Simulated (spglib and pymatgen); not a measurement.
Space group Immm (No. 71); a = 4.2478 Å, b = 8.8184 Å, c = 16.0277 Å, α = β = γ = 90.00°

```
atom  site  symmetry       x       y       z
----  ----  --------  ------  ------  ------
Ho      4j       mm2  0.0000  0.5000  0.2058
Ho      4g       m2m  0.0000  0.2597  0.0000
Ge      8l       m..  0.0000  0.1534  0.2011
Ge      4i       mm2  0.0000  0.0000  0.4234
Ge      4j       mm2  0.5000  0.0000  0.0771
Ir      8l       m..  0.0000  0.2508  0.3550
```

The cell is strained by -2 % along [010]; perpendicular directions and fractional coordinates are kept.

Problem. What space group results, and how do the sites split?

Solution. Orthorhombic, point group mmm (order 8, from 8), Pearson symbol oI32. (No energy is implied.) Sites in one of the equivalent settings:

Space group Immm (No. 71); a = 4.248 Å, b = 8.642 Å, c = 16.028 Å, α = β = γ = 90.00°

```
atom  site  symmetry       x       y       z
----  ----  --------  ------  ------  ------
Ho      4j       mm2  0.0000  0.5000  0.2058
Ho      4g       m2m  0.0000  0.2597  0.0000
Ge      8l       m..  0.0000  0.1534  0.2011
Ge      4i       mm2  0.0000  0.0000  0.4234
Ge      4j       mm2  0.5000  0.0000  0.0771
Ir      8l       m..  0.0000  0.2508  0.3550
```

The structure is the DFT-relaxed one (GGA, GGA+U or r2SCAN) of Materials Project entry mp-17794. Analysis: spglib and pymatgen, 0.01 Å.
